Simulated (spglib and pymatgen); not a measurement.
```cif
data_Cd8Ho16S32
_chemical_formula_sum 'Ho16 Cd8 S32'
_space_group_name_H-M_alt 'Fd-3m :1'
_space_group_IT_number 227
_space_group_name_Hall 'F 4d 2 3 -1d'
_cell_length_a 11.20136
_cell_length_b 11.20136
_cell_length_c 11.20136
_cell_angle_alpha 90.000
_cell_angle_beta 90.000
_cell_angle_gamma 90.000
loop_
_atom_site_label
_atom_site_type_symbol
_atom_site_symmetry_multiplicity
_atom_site_Wyckoff_symbol
_atom_site_fract_x
_atom_site_fract_y
_atom_site_fract_z
_atom_site_occupancy
Ho1 Ho 16 d 0.62500 0.62500 0.62500 1
Cd1 Cd 8 a 0.00000 0.00000 0.00000 1
S1 S 32 e 0.38244 0.38244 0.38244 1
```

### Question
Decompose the zone-centre vibrations into irreducible representations and say which are IR or Raman active.

### Answer
Point group m-3m, 14 atoms in the primitive cell, 42 modes. Γ = A1g + Eg + T1g + 3T2g + 2A2u + 2Eu + 5T1u + 2T2u. Acoustic: T1u. IR active: 4T1u. Raman active: A1g + Eg + 3T2g. Silent: T1g + 2A2u + 2Eu + 2T2u. (Labels as in phonopy's character tables, standard setting.)

The structure is the DFT-relaxed one (GGA, GGA+U or r2SCAN) of Materials Project entry mp-6942. (spglib and pymatgen; tolerance 0.01 Å.)
